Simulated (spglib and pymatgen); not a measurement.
RbFeS2: one structure

This cell was written in a non-standard basis with a shifted origin.

```xyz
8
Lattice="2.6747 -3.4060 5.7654 2.6747 3.4060 5.7654 -5.3493 6.8121 0.0000" Properties=species:S:1:pos:R:3 pbc="T T T"
Fe    -1.8915     4.8449     3.5748
Fe     3.4595     1.4388     9.3401
Rb     2.1213     1.4388     5.5803
Rb    -0.5533     4.8449     7.3346
S      2.1213    -1.9672     5.3384
S     -0.5533     3.1041     3.5748
S     -3.2280     4.8449     1.8111
S      2.1213     3.1796     9.3401
```

Reduce this cell to its standard setting and name the space group.

Orthorhombic, point group mmm, Pearson symbol oI16; the primitive cell holds 8 atoms. Sites, in one of the equivalent choices of origin:

Space group Immm (No. 71); a = 5.3493 Å, b = 6.8121 Å, c = 11.5308 Å, α = β = γ = 90.00°

```csv
atom,site,symmetry,x,y,z
Rb,4i,mm2,0.0000,0.0000,0.3261
Fe,4e,2mm,0.2502,0.0000,0.0000
S,4j,mm2,0.5000,0.0000,0.1530
S,4g,m2m,0.0000,0.2555,0.0000
```

Structure: Materials Project mp-1078517, relaxed with DFT. Analysis: spglib and pymatgen, 0.01 Å.
